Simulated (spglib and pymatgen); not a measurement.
# HfZrFe4 in F-43m

Space group F-43m (No. 216); a = 7.0561 Å, b = 7.0561 Å, c = 7.0561 Å, α = 90.00°, β = 90.00°, γ = 90.00°

```
atom  site  symmetry       x       y       z
----  ----  --------  ------  ------  ------
Zr      4c      -43m  0.2500  0.2500  0.2500
Hf      4a      -43m  0.0000  0.0000  0.0000
Fe     16e       .3m  0.6252  0.6252  0.6252
```

In the conventional cell, repeated periodically, the Fe atom at (0.6252, 0.6252, 0.6252) of the first cell is removed; no atom relaxes.

What space group results, and how do the sites split?

Trigonal, point group 3m (order 6, from 24), Pearson symbol hR23. Geometry alone; nothing is said of energy. Sites in one of the equivalent settings:

Space group R3m, hexagonal axes (No. 160); a = b = 9.979 Å, c = 12.222 Å, α = β = 90.00°, γ = 120.00°

```
atom  site  symmetry       x       y       z
----  ----  --------  ------  ------  ------
Zr      3a        3m  0.0000  0.0000  0.2500
Hf      3a        3m  0.0000  0.0000  0.0000
Fe     18c         1  0.0002  0.2501  0.1249
Fe      9b        .m  0.5000  0.5000  0.6252
Zr      9b        .m  0.5000  0.5000  0.2500
Hf      9b        .m  0.0000  0.5000  0.0000
Fe      9b        .m  0.1669  0.0835  0.4583
Fe      9b        .m  0.5002  0.2501  0.1249
```

Structure: Materials Project mp-1224188, relaxed with DFT. Analysis: spglib and pymatgen, 0.01 Å.
